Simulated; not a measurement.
# The potential step between two gates: 2H-WSSe under 2H-MoSSe, AB

Two oppositely charged gates put a neutral stack in a displacement field D. The voltage between them is D/ε₀ times an electrical distance, shorter than the real one because the stack screens.

**Method.** Plane waves with PAW datasets (the program's set soft_2), PBE-D3(BJ); isolated slab, charged sheets 5 Å from the outer atoms behind model barriers, atoms held. Voltages count from the uncharged case.

| run | D/ε₀ (V/nm) | step in an electron's potential, upper less lower gate (eV) |
| --- | --- | --- |
| run 1 | −3.619 | −3.164 |
| run 2 | −1.810 | −1.582 |
| run 3 | 0.000 | 0.000 |
| run 4 | 1.810 | 1.580 |
| run 5 | 3.619 | 3.157 |
| run 6 | 5.428 | ? |

**Question.** What value belongs in the row marked “?”, and how far can the other rows tell?

A least-squares line through the 5 rows shown has slope 0.8733 and intercept −0.0018; no row lies more than 0.002 eV off it. The size of the slope, 0.873 nm, is the electrical distance; the sheets are 1.944 nm apart, and screening reaches beyond the outer atoms. At 5.428 it gives 0.8733 × 5.428 + (−0.0018) = 4.738 eV, beyond the rows fitted. Rounding and scatter of the rows alone allow about ±0.003 eV there.

The run itself gives 4.730 eV: a miss of −0.008 eV, or 0.2 % of the value. Screening stays linear to within 1 % over this range.

Caveats: The gates are model sheets, not atoms. Spin-orbit coupling is left out, which changes the bands of elements this heavy.

Wall times in the study that this comes from, which may hold more runs than are used here (PBE-D3(BJ), MoWSe2S2, 6 atoms, cutoff 420 eV), all on 4 threads of Intel Xeon Platinum 8375C at 2.90GHz (Ice Lake), shared host:

| run | k-mesh | runs | wall time |
| --- | --- | --- | --- |
| cell relaxation | 12×12×1 | 1 | 65 s |
| SCF, bands and DOS | 24×24×1 | 3 | 53 to 59 s each |
| SCF and bands | 24×24×1 | 3 | 58 to 61 s each |
